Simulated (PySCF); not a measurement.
Gas-phase reaction: Cs + F → CsF

Method: PySCF energies (xtb for GFN2) plus ideal-gas RRHO corrections (1 bar). The comparison is the NASA 1993 polynomial table, which mixes measured and estimated data. † marks an energy on the PBE0/def2-TZVP geometry and frequencies; other levels use their own. CCSD(T) freezes the core. Open shells (unrestricted): Cs (multiplicity 2), F (multiplicity 2); the rest are closed-shell singlets. GFN2 has no spin-polarisation term. Spin-orbit splitting is ignored; it lowers the true energy and changes the entropy of F. B3LYP is the form with VWN-RPA correlation. Cs: scalar-relativistic def2 core potential, no spin-orbit coupling. For this reaction the table lies outside the span of B3LYP, CCSD(T), M06-2X, MP2, PBE0, r2SCAN, ωB97M-V, ωB97X-V in their largest bases here; which side is off was not settled. CCSD(T) isn't extrapolated to the basis-set limit. The table's entry may be an old estimate for CsF (not checked at source).

```tsv
level	ΔH°(298 K), kJ
table	-512.4
B3LYP/def2-TZVP†	-484.4
BLYP/def2-TZVP†	…
CCSD(T)/def2-SVP†	-403.6
CCSD(T)/def2-TZVPP†	-465.0
GFN2-xTB	-514.0
PBE0/def2-SVP†	…
PBE0/def2-TZVP	…
r2SCAN/def2-TZVP†	-496.1
LDA/def2-TZVP†	…
ωB97M-V/def2-TZVP†	-495.7
```

Q: What belongs in the gaps?

A: 
- BLYP/def2-TZVP†, ΔH°(298 K), kJ: -500.0
- PBE0/def2-SVP†, ΔH°(298 K), kJ: -447.2
- PBE0/def2-TZVP, ΔH°(298 K), kJ: -477.4
- LDA/def2-TZVP†, ΔH°(298 K), kJ: -572.1
